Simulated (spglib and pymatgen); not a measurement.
# MoBr$_{3}$ in Pmmn

Space group Pmmn, origin choice 1 (No. 59); a = 6.083 Å, b = 11.860 Å, c = 6.846 Å, α = 90.00°, β = 90.00°, γ = 90.00°

```csv
atom,site,symmetry,x,y,z
Mo,4f,.m.,0.2274,0.0000,0.2543
Br,4e,m..,0.0000,0.1570,0.0970
Br,2a,mm2,0.0000,0.0000,0.5685
Br,2b,mm2,0.0000,0.5000,0.0431
Br,4e,m..,0.0000,0.3512,0.5979
```

The cell is strained by -2 % along [110]; perpendicular directions and fractional coordinates are kept.

**Question.** Which space group has the crystal after this change?

**Answer.** Monoclinic, point group 2/m (order 4, from 8), Pearson symbol mP16. Geometry alone; nothing is said of energy. Sites in one of the equivalent settings:

Space group P2/c (No. 13); a = 6.058 Å, b = 6.846 Å, c = 13.062 Å, α = 90.00°, β = 116.69°, γ = 90.00°

```csv
atom,site,symmetry,x,y,z
Mo,4g,1,0.2274,0.7457,0.2500
Br,4g,1,0.1571,0.0970,0.9071
Br,2e,2,0.0000,0.4315,0.2500
Br,2f,2,0.5000,0.0431,0.2500
Br,4g,1,0.3512,0.5979,0.1012
```

Structure: Materials Project mp-23312, relaxed with DFT. Worked out with spglib and pymatgen to 0.01 Å.
